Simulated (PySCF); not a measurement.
Gas-phase reaction: 3 HBr + Ga2F6 = GaBr3 + GaH3 + 6 F

Method: PySCF energies plus ideal-gas RRHO corrections (1 bar). † marks an energy on the PBE0/def2-TZVP geometry and frequencies; other levels use their own. CCSD(T) freezes the core. 6-31G* has spherical d functions here. Open shells (unrestricted): F (multiplicity 2, electronic degeneracy 6); the rest are closed-shell singlets. Spin-orbit splitting is ignored; it lowers the true energy and changes the entropy of F. B3LYP is the form with VWN-RPA correlation. Br, Ga: all electrons, no relativistic terms. Ga2F6, GaH3: computed as isolated molecules; such fragments, hydroxides, amides, oligomers or adducts are transient or little studied in the gas. CCSD(T) isn't extrapolated to the basis-set limit. The harmonic model lacks anharmonicity and excited electronic states, which grow with temperature; levels with a mode under 35 cm⁻¹ are left out. Soft modes under 120 cm⁻¹ make the harmonic entropy rough for Ga2F6, GaBr3.

```json
[
 {"level": "B3LYP/6-31G*", "ΔE electronic, kJ": "2343", "ΔH°(298 K), kJ": "2324", "ΔS°(298 K), J/K": "520", "ΔG°(600 K), kJ": "2011"},
 {"level": "B3LYP/def2-TZVP†", "ΔE electronic, kJ": "2307", "ΔH°(298 K), kJ": "2288", "ΔS°(298 K), J/K": "518", "ΔG°(600 K), kJ": "1977"},
 {"level": "CCSD(T)/def2-SVP†", "ΔE electronic, kJ": "2285", "ΔH°(298 K), kJ": "2266", "ΔS°(298 K), J/K": "518", "ΔG°(600 K), kJ": "1955"},
 {"level": "HF/6-31G*", "ΔE electronic, kJ": "1563", "ΔH°(298 K), kJ": "1541", "ΔS°(298 K), J/K": "526", "ΔG°(600 K), kJ": "1224"},
 {"level": "HF/def2-TZVP†", "ΔE electronic, kJ": "1588", "ΔH°(298 K), kJ": "1569", "ΔS°(298 K), J/K": "518", "ΔG°(600 K), kJ": "1257"},
 {"level": "PBE0/def2-TZVP", "ΔE electronic, kJ": "2283", "ΔH°(298 K), kJ": "2264", "ΔS°(298 K), J/K": "518", "ΔG°(600 K), kJ": "1952"},
 {"level": "LDA/def2-TZVP†", "ΔE electronic, kJ": "2836", "ΔH°(298 K), kJ": "2817", "ΔS°(298 K), J/K": "518", "ΔG°(600 K), kJ": "2506"},
 {"level": "ωB97M-V/def2-TZVP†", "ΔE electronic, kJ": "2349", "ΔH°(298 K), kJ": "2330", "ΔS°(298 K), J/K": "518", "ΔG°(600 K), kJ": "2018"}
]
```
ΔH° is lowest at HF/6-31G* and highest at LDA/def2-TZVP†. No reference value is set beside these.
